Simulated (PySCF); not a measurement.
Gas-phase reaction: 2 HPO₃ → 2 PO₂ + H₂O₂

Energies from PySCF, thermal terms from the rigid-rotor harmonic-oscillator model, ideal gas at 1 bar. † marks an energy on the PBE0/def2-TZVP geometry and frequencies; other levels use their own. CCSD(T) freezes the core. 6-31G* has spherical d functions here. Open shells (unrestricted): PO₂ (multiplicity 2); the rest are closed-shell singlets. B3LYP is the form with VWN-RPA correlation. HPO₃: computed as isolated molecules; such fragments, hydroxides, amides, oligomers or adducts are transient or little studied in the gas. CCSD(T) isn't extrapolated to the basis-set limit.

```
level               ΔH°(298 K), kJ
------------------  --------------
B3LYP/6-31G*                   580
B3LYP/def2-TZVP†                 …
BLYP/def2-TZVP†                  …
CCSD(T)/def2-SVP†              594
HF/6-31G*                      648
PBE/def2-SVP                   574
PBE/def2-TZVP†                 620
PBE0/def2-SVP†                 622
r2SCAN/def2-TZVP†                …
ωB97M-V/def2-TZVP†               …
```

Task: Some entries are withheld; supply them.

Result: 
- B3LYP/def2-TZVP†, ΔH°(298 K), kJ: 641
- BLYP/def2-TZVP†, ΔH°(298 K), kJ: 585
- r2SCAN/def2-TZVP†, ΔH°(298 K), kJ: 665
- ωB97M-V/def2-TZVP†, ΔH°(298 K), kJ: 694
